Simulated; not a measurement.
Band structure of LaIn (Cm, 2 atoms in the cell).

```
LaIn
1.0
    3.95408     0.00000     0.00000
    0.00000     3.95408     0.00000
    0.00000     0.00000     3.95408
La In
1 1
Direct
  0.50280   0.49724   0.50460
  0.99720   0.00276   0.99540
```

Level of theory: PBEsol, default PAW files made with PBE (plane waves).

Settings: kpoints.mp_grid.grid = 6 6 6; hamiltonian.xc = pbesol; hamiltonian.pseudopotentials = {kind: paw} (the program's default PAW files); scf.occupations.method = fermi_dirac; scf.occupations.width = 0.1 eV; kpoints.band_path.npoints = 8.

The starting cell comes from a database of computed structures (which also holds hypothetical and non-ambient phases and stackings), without a prior relaxation at this level. Its atoms were displaced at random from the sites of space group no. 221.

Levels in eV from the Fermi level, bands 9 to 15:
| point | 9 | 10 | 11 | 12 | 13 | 14 | 15 |
|---|---|---|---|---|---|---|---|
| Γ | -14.09 | -6.97 | -0.46 | -0.46 | 1.38 | 1.38 | 1.38 |
| X | -14.02 | -4.82 | -3.11 | 0.03 | 0.55 | 0.55 | 1.42 |
| M | -13.99 | -5.18 | -0.49 | -0.49 | 0.00 | 1.42 | 1.63 |
| R | -13.99 | -3.15 | -2.41 | -2.41 | -2.40 | 1.69 | 1.69 |

Bands cross the Fermi level along this path, so the cell is metallic at this level.

Keys are those of the program.
